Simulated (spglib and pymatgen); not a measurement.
## Sr$_{2}$HoGaCu$_{2}$O$_{7}$: a form to analyse

The cell below is in an arbitrary setting: basis, origin, orientation and order of atoms are not standard.

```cif
data_Cu4Ga2Ho2O14Sr4
_chemical_formula_sum 'Cu4 Ga2 Ho2 O14 Sr4'
_space_group_name_H-M_alt 'P 1'
_space_group_IT_number 1
_cell_length_a 5.41003
_cell_length_b 23.16866
_cell_length_c 12.21074
_cell_angle_alpha 18.432
_cell_angle_beta 102.799
_cell_angle_gamma 90.000
loop_
_space_group_symop_operation_xyz
  'x, y, z'
loop_
_atom_site_label
_atom_site_type_symbol
_atom_site_fract_x
_atom_site_fract_y
_atom_site_fract_z
_atom_site_occupancy
Cu1 Cu 0.90331 0.66757 0.79784 1
Cu2 Cu 0.90471 0.16617 0.80064 1
Cu3 Cu 0.90471 0.80837 0.80064 1
Cu4 Cu 0.90331 0.30977 0.79784 1
Ga1 Ga 0.93491 0.91887 0.93744 1
Ga2 Ga 0.79671 0.55707 0.66104 1
Ho1 Ho 0.40361 0.23797 0.79924 1
Ho2 Ho 0.40361 0.73797 0.79924 1
O1 O 0.90371 0.92477 0.29884 1
O2 O 0.97541 0.51767 0.88704 1
O3 O 0.40421 0.04737 0.30184 1
O4 O 0.90161 0.04997 0.29664 1
O5 O 0.88761 0.95827 0.71144 1
O6 O 0.90371 0.55157 0.29884 1
O7 O 0.62791 0.87307 0.02904 1
O8 O 0.88761 0.10547 0.71144 1
O9 O 0.40411 0.92437 0.29964 1
O10 O 0.40421 0.42597 0.30184 1
O11 O 0.39811 0.60287 0.56944 1
O12 O 0.97541 0.37047 0.88704 1
O13 O 0.40411 0.55117 0.29964 1
O14 O 0.90161 0.42857 0.29664 1
Sr1 Sr 0.41861 0.57057 0.83184 1
Sr2 Sr 0.38601 0.90537 0.76664 1
Sr3 Sr 0.38601 0.10317 0.76664 1
Sr4 Sr 0.41861 0.37277 0.83184 1
```

### Question
Determine the space group and list the independent atoms.

### Answer
Orthorhombic, point group mm2, Pearson symbol oI52; the primitive cell holds 26 atoms. Sites, in one of the equivalent choices of origin:

Space group Ima2 (No. 46); a = 23.169 Å, b = 5.509 Å, c = 5.410 Å, α = 90.00°, β = 90.00°, γ = 90.00°

```tsv
atom	site	symmetry	x	y	z
Sr	8c	1	0.6511	0.0163	0.4993
Ho	4a	..2	0.0000	0.0000	0.5006
Ga	4b	m..	0.2500	0.4309	0.4628
Cu	8c	1	0.0711	0.0007	0.0010
O	4b	m..	0.2500	0.3851	0.1100
O	8c	1	0.0634	0.2502	0.2509
O	8c	1	0.0607	0.7487	0.2499
O	8c	1	0.6764	0.0439	0.0285
```

Structure: Materials Project mp-541325, relaxed with DFT. (spglib and pymatgen; tolerance 0.01 Å.)
